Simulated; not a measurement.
Reaction: C3H8O (propan-2-ol, SMILES CC(C)O) → C2H5O (SMILES C[CH]O, doublet) + CH3 (SMILES [CH3], doublet) (the C-C bond breaks)
Each species at its own B3LYP-D3(BJ)/def2-TZVP minimum, one conformer.

Total energies in hartree. UHF or UKS for unpaired electrons; spin-orbit terms are left out. Correlated methods leave the cores frozen. No relativity.

```csv
species,HF/cc-pVTZ,CCSD(T)/cc-pVTZ,HF/cc-pVQZ,CCSD(T)/cc-pVQZ,CCSD(T)/cc-pVDZ,CCSDT(Q)/cc-pVDZ
1: C3H8O (SMILES CC(O)C),-193.19479,-194.04098,-193.20884,-194.10209,-193.82752,-193.82962
"2: C2H5O (SMILES O[CH]C, doublet)",-153.51811,-154.13429,-153.52989,-154.18269,-153.96836,-153.97012
"3: CH3 (SMILES [CH3], doublet)",-39.57748,-39.76098,-39.58026,-39.77245,-39.71583,-39.71634
```

### Question
Work out the bond dissociation energy (electronic) in kcal/mol: take Hartree-Fock from cc-pVQZ, extrapolate the CCSD(T) correlation energy as X^-3 (X = 3, 4), and add CCSDT(Q) - CCSD(T) in cc-pVDZ. 1 hartree = 627.51 kcal/mol.

### Answer

Species 1: correlation (64·(-0.89325) - 27·(-0.84619))/37 = -0.92759; step -0.00210; E1 = -193.20884 + (-0.92759) + (-0.00210) = -194.13853
Species 2: correlation (64·(-0.65280) - 27·(-0.61618))/37 = -0.67952; step -0.00176; E2 = -153.52989 + (-0.67952) + (-0.00176) = -154.21117
Species 3: correlation (64·(-0.19219) - 27·(-0.18350))/37 = -0.19853; step -0.00051; E3 = -39.58026 + (-0.19853) + (-0.00051) = -39.77930
-1·E1 +1·E2 +1·E3 = 0.14806 hartree = 92.9 kcal/mol.
